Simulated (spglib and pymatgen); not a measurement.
## KFeBP2HO9: one structure

```cif
data_H2B2Fe2K2O18P4
_chemical_formula_sum 'K2 Fe2 B2 H2 P4 O18'
_space_group_name_H-M_alt 'P-1'
_space_group_IT_number 2
_space_group_name_Hall '-P 1'
_cell_length_a 5.16969
_cell_length_b 8.10999
_cell_length_c 8.35030
_cell_angle_alpha 85.890
_cell_angle_beta 80.836
_cell_angle_gamma 86.196
loop_
_atom_site_label
_atom_site_type_symbol
_atom_site_symmetry_multiplicity
_atom_site_Wyckoff_symbol
_atom_site_fract_x
_atom_site_fract_y
_atom_site_fract_z
_atom_site_occupancy
K1 K 2 i 0.72120 0.32780 0.11190 1
Fe1 Fe 2 i 0.26380 0.19600 0.80730 1
B1 B 2 i 0.12640 0.26400 0.44720 1
H1 H 2 i 0.47870 0.17290 0.51970 1
P1 P 2 i 0.20160 0.58710 0.30400 1
P2 P 2 i 0.22040 0.06130 0.18160 1
O1 O 2 i 0.03050 0.40300 0.79250 1
O2 O 2 i 0.06960 0.14320 0.33810 1
O3 O 2 i 0.06110 0.91880 0.15130 1
O4 O 2 i 0.13050 0.68120 0.46440 1
O5 O 2 i 0.23570 0.20230 0.04470 1
O6 O 2 i 0.27110 0.40070 0.35130 1
O7 O 2 i 0.29380 0.18940 0.56570 1
O8 O 2 i 0.45210 0.64920 0.20340 1
O9 O 2 i 0.50170 0.00370 0.21010 1
```

Problem. Compute the powder pattern for Ag Kα radiation (λ = 0.560885 Å).

Solution. Simulated powder pattern, Ag Kα, λ = 0.560885 Å (kinematic, ideal powder, no thermal factors, no anomalous dispersion; the 30 strongest lines at most, above 1 %, up to 2θ = 30°):

| 2θ (°) | I/Imax (%) | hkl |
|---|---|---|
| 3.91 | 35 | (001) |
| 5.40 | 100 | (011) |
| 7.27 | 31 | (110) |
| 7.65 | 22 | (1 -1 0)+(111) |
| 7.82 | 68 | (002) |
| 7.96 | 19 | (020) |
| 9.26 | 35 | (102) |
| 9.89 | 73 | (120) |
| 10.08 | 66 | (121) |
| 10.41 | 38 | (1 -1 2) |
| 10.44 | 70 | (1 -2 0) |
| 10.79 | 17 | (-1 0 2) |
| 11.16 | 31 | (1 2 -1) |
| 11.32 | 39 | (-1 2 1) |
| 11.51 | 26 | (0 -2 2) |
| 11.55 | 20 | (1 1 -2) |
| 11.74 | 32 | (003) |
| 12.16 | 44 | (013) |
| 12.64 | 54 | (200)+(201) |
| 12.76 | 31 | (1 -2 2) |
| 13.78 | 14 | (023) |
| 14.32 | 13 | (1 -3 1) |
| 15.72 | 19 | (2 2 -1) |
| 15.93 | 14 | (014) |
| 16.02 | 13 | (213) |
| 16.42 | 13 | (0 -1 4) |
| 16.68 | 13 | (0 -4 1) |
| 17.51 | 15 | (1 -4 0) |
| 19.92 | 21 | (321) |
| 22.09 | 12 | (1 1 -5)+(2 1 -4) |

Coordinates from mp-541794 of the Materials Project (computed, not measured). (spglib and pymatgen; tolerance 0.01 Å.)
